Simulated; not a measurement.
One thermal frame of Mo, cell Mo48, brought to this temperature after a much hotter stage [in the run: it was liquid; mean temperature 3608 K (target 3620 K); density 8.48 g/cm³, volume +4 % from the start cell's; mean pressure -0.4 GPa against a target of 0], 3620 K, computed (plane waves, PAW) at several levels on the same positions and k-sampling (one point, (1/4, 1/4, 1/4)); no spin polarisation or spin-orbit coupling.

The frame comes from MD with PBE. The base level is PBE (cutoff 420 eV), whose static pressure on this k-sampling is -1.9 GPa. On the run's last frame a denser k-mesh moved the forces by 0.051 eV/Å rms, the static pressure by -0.02 GPa and the free energy by 0 meV/atom, which is about how far such values are converged. That check is the base level's. Differences between levels on one k-sampling err less than the absolute values. Cutoffs of the other levels: 500 eV for r2SCAN, the files' default (420 eV for most) otherwise. Volume per atom 18.79 Å³.

```csv
level,static pressure less the base's (GPa),rms force change from the base (eV/Å),cost
PBE,0,0,(base)
r2SCAN,(withheld),(withheld),very roughly 4 core-minutes
```

**Question.** Complete the blanks.

**Answer.** 
- r2SCAN, static pressure less the base's (GPa): -2.7
- r2SCAN, rms force change from the base (eV/Å): 0.09

The program is a code for electronic structure.
